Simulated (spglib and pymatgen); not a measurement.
## Y(Al$_{5}$Ru)$_{2}$: a form to analyse

The cell below is in an arbitrary setting: basis, origin, orientation and order of atoms are not standard.

```xyz
26
Lattice="4.9211 9.7930 2.9323 0.0230 -1.4266 6.6572 6.6151 2.5070 -5.5978" Properties=species:S:1:pos:R:3 pbc="T T T"
Al     3.3884     5.8926     5.7917
Al     8.0210     7.6483     1.8716
Al     3.9838     2.1210     1.8942
Al     7.3724     7.9727     6.3409
Al     6.1246     3.7259     2.9643
Al     7.6466     9.4718     4.0398
Al     4.4106     5.1110     1.5591
Al     9.2755     8.7952    -2.3133
Al    10.3610     9.6806     3.3685
Al     6.6149     2.5480    -4.2528
Al     4.6467     8.3349     6.5784
Al     4.6888     3.1521    -2.2558
Al     5.9663     2.8724     0.2166
Al     2.9617     2.9027     6.1268
Al     5.4822     5.4052    -1.0152
Al     1.7162     2.0255     0.2596
Al     8.5474    10.6330     1.6519
Al     8.4821     6.5421    -3.5538
Al     7.8627     6.7948    -0.8762
Al     5.6330     7.4147     0.7691
Ru     3.6861     4.0068     3.8430
Ru     6.9936     5.2603     1.0441
Ru     9.4427    10.8701    -0.8184
Ru     6.1351     9.6166     1.9805
Y      1.6420     1.2445     3.8247
Y      5.7303     6.7691     3.8613
```

Q: Reduce this cell to its standard setting and name the space group.

A: Orthorhombic, point group mmm, Pearson symbol oS52; the primitive cell holds 26 atoms. Sites, in one of the equivalent choices of origin:

Space group Cmcm (No. 63); a = 9.021 Å, b = 10.200 Å, c = 9.075 Å, α = 90.00°, β = 90.00°, γ = 90.00°

```csv
atom,site,symmetry,x,y,z
Y,4c,m2m,0.0000,0.1270,0.7500
Al,8f,m..,0.0000,0.6233,0.0498
Al,8e,2..,0.2268,0.0000,0.0000
Al,8f,m..,0.0000,0.1581,0.1005
Al,8g,..m,0.2753,0.1353,0.2500
Al,8g,..m,0.1499,0.3692,0.2500
Ru,8d,-1,0.2500,0.2500,0.0000
```

The structure is the DFT-relaxed one (GGA, GGA+U or r2SCAN) of Materials Project entry mp-1207698. (spglib and pymatgen; tolerance 0.01 Å.)
